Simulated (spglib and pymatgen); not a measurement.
This cell was written in a non-standard basis with a shifted origin.

```yaml
crystal:
  lattice:
    - [7.10382, 0.00000, 7.10382]
    - [0.00000, -7.10382, 7.10382]
    - [-7.10382, -7.10382, -14.20763]
  atoms:
    - { symbol: Cd, position: [0.78553, 0.07545, 0.43050] }
    - { symbol: Cd, position: [0.47437, 0.38661, 0.43050] }
    - { symbol: Cd, position: [0.47437, 0.07545, 0.43050] }
    - { symbol: Cd, position: [0.09669, 0.07545, 0.74166] }
    - { symbol: La, position: [0.39656, 0.46442, 0.19711] }
    - { symbol: La, position: [0.17046, 0.30748, 0.66253] }
    - { symbol: La, position: [0.38543, 0.09401, 0.06752] }
    - { symbol: La, position: [0.55350, 0.30748, 0.66253] }
    - { symbol: La, position: [0.64128, 0.84206, 0.81947] }
    - { symbol: La, position: [0.14851, 0.71247, 0.44906] }
    - { symbol: La, position: [0.77420, 0.46442, 0.19711] }
    - { symbol: La, position: [0.53005, 0.71247, 0.44906] }
    - { symbol: La, position: [0.76697, 0.71247, 0.06752] }
    - { symbol: La, position: [0.01892, 0.84206, 0.81947] }
    - { symbol: La, position: [0.76697, 0.09401, 0.06752] }
    - { symbol: La, position: [0.39656, 0.84206, 0.19711] }
    - { symbol: La, position: [0.14851, 0.09401, 0.44906] }
    - { symbol: La, position: [0.01892, 0.46442, 0.81947] }
    - { symbol: La, position: [0.17046, 0.69052, 0.66253] }
    - { symbol: La, position: [0.93654, 0.30748, 0.04557] }
    - { symbol: Ru, position: [0.34394, 0.51704, 0.87209] }
    - { symbol: Ru, position: [0.88874, 0.51704, 0.41689] }
    - { symbol: Ru, position: [0.79914, 0.51704, 0.87209] }
    - { symbol: Ru, position: [0.79914, 0.06184, 0.87209] }
```

**Question.** Reduce this cell to its standard setting and name the space group.

**Answer.** Cubic, point group -43m, Pearson symbol cF96; the primitive cell holds 24 atoms. Sites, in one of the equivalent choices of origin:

Space group F-43m (No. 216); a = b = c = 14.2076 Å, α = β = γ = 90.00°

```csv
atom,site,symmetry,x,y,z
La,16e,.3m,0.4042,0.4042,0.4042
La,24g,2.mm,0.2500,0.2500,0.5612
La,24f,2.mm,0.0000,0.0000,0.1908
Cd,16e,.3m,0.1722,0.1722,0.1722
Ru,16e,.3m,0.6138,0.6138,0.6138
```

Coordinates from mp-570820 of the Materials Project (computed, not measured). (spglib and pymatgen; tolerance 0.01 Å.)
